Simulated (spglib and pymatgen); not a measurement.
Space group P6/mmm (No. 191); a = 5.0189 Å, b = 5.0189 Å, c = 7.6083 Å, α = 90.00°, β = 90.00°, γ = 120.00°

| atom | site | symmetry | x | y | z |
|---|---|---|---|---|---|
| Mg | 1a | 6/mmm | 0.0000 | 0.0000 | 0.0000 |
| Co | 6i | 2mm | 0.5000 | 0.5000 | 0.2500 |
| Ge | 2d | -6m2 | 0.3333 | 0.6667 | 0.5000 |
| Ge | 2c | -6m2 | 0.3333 | 0.6667 | 0.0000 |
| Ge | 2e | 6mm | 0.0000 | 0.0000 | 0.3372 |

Problem. List the spots of the zero-order Laue zone for the beam along [211].

Solution. one of each Friedel pair, out to 0.80 1/Å (kinematic intensities, thin crystal, no double diffraction; above 0.5 % of the strongest):

```json
[
 {"hkl": "1 -1 -1", "g (1/Å)": "0.265", "d (Å)": "3.774", "I (%)": "1.0"},
 {"hkl": "0 1 -1", "g (1/Å)": "0.265", "d (Å)": "3.774", "I (%)": "1.0"},
 {"hkl": "1 0 -2", "g (1/Å)": "0.349", "d (Å)": "2.863", "I (%)": "1.0"},
 {"hkl": "1 -2 0", "g (1/Å)": "0.398", "d (Å)": "2.509", "I (%)": "57"},
 {"hkl": "2 -2 -2", "g (1/Å)": "0.530", "d (Å)": "1.887", "I (%)": "100"},
 {"hkl": "0 2 -2", "g (1/Å)": "0.530", "d (Å)": "1.887", "I (%)": "100"},
 {"hkl": "2 -1 -3", "g (1/Å)": "0.561", "d (Å)": "1.784", "I (%)": "8.4"},
 {"hkl": "1 1 -3", "g (1/Å)": "0.561", "d (Å)": "1.784", "I (%)": "8.4"},
 {"hkl": "2 0 -4", "g (1/Å)": "0.699", "d (Å)": "1.431", "I (%)": "7.8"},
 {"hkl": "3 -3 -3", "g (1/Å)": "0.795", "d (Å)": "1.258", "I (%)": "4.0"},
 {"hkl": "0 3 -3", "g (1/Å)": "0.795", "d (Å)": "1.258", "I (%)": "4.0"},
 {"hkl": "2 -4 0", "g (1/Å)": "0.797", "d (Å)": "1.255", "I (%)": "98"},
 {"hkl": "3 -2 -4", "g (1/Å)": "0.804", "d (Å)": "1.243", "I (%)": "14"},
 {"hkl": "1 2 -4", "g (1/Å)": "0.804", "d (Å)": "1.243", "I (%)": "14"}
]
```

Structure: Materials Project mp-12398, relaxed with DFT. Analysis: spglib and pymatgen, 0.01 Å.
